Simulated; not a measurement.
Species: Si2H4, net charge 1, doublet state. 
Structure (B3LYP-D3(BJ)/def2-TZVP minimum search):
```xyz
6

Si    -1.1190    -0.0475    -0.0088
Si     1.1190     0.0475     0.0088
H     -1.9058     1.1891    -0.1020
H     -1.7996    -1.3464     0.0730
H      1.9058    -1.1891     0.1020
H      1.7996     1.3464    -0.0730
```
Charge +1, spin multiplicity 2.

Parts of the frozen-core correlation energy in def2-SVP (hartree). Frozen orbitals: 10; correlated occupied orbitals by spin: 6 and 5; virtual: 40 and 41. UHF or UKS for open shells. Spin-orbit coupling is left out. Non-relativistic.

| term | value |
|---|---|
| reference (HF) | -579.68236 |
| MP2 opposite-spin | [?] |
| MP2 same-spin | [?] |
| CCSD correlation | [?] |
| (T) | -0.00554 |
| T1 diagnostic | 0.012 |
| largest doubles amplitude | 0.049 |
| <S^2> of the reference | 0.758 |

### Question
Some entries are withheld; supply them.

### Answer

- MP2 opposite-spin, value: -0.14023
- MP2 same-spin, value: -0.02400
- CCSD correlation, value: -0.20519
